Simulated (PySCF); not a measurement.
Gas-phase reaction: BH2Cl + Cl → BHCl2 + H

Computed with PySCF and rigid-rotor harmonic-oscillator thermochemistry at 1 bar. † marks an energy on the PBE0/def2-TZVP geometry and frequencies; other levels use their own. Open shells (unrestricted): Cl (multiplicity 2), H (multiplicity 2); the rest are closed-shell singlets. Spin-orbit splitting is ignored; it lowers the true energy and changes the entropy of Cl. B3LYP is the form with VWN-RPA correlation. BH2Cl: computed as isolated molecules; such fragments, hydroxides, amides, oligomers or adducts are transient or little studied in the gas.

```csv
level,"ΔH°(298 K), kJ"
B3LYP/def2-TZVP†,-59
PBE/def2-SVP,-109
PBE0/def2-SVP†,-97
LDA/def2-TZVP†,___
ωB97M-V/def2-TZVP†,___
```

**Question.** Fill in the missing entries.

**Answer.** 
- LDA/def2-TZVP†, ΔH°(298 K), kJ: -128
- ωB97M-V/def2-TZVP†, ΔH°(298 K), kJ: -82
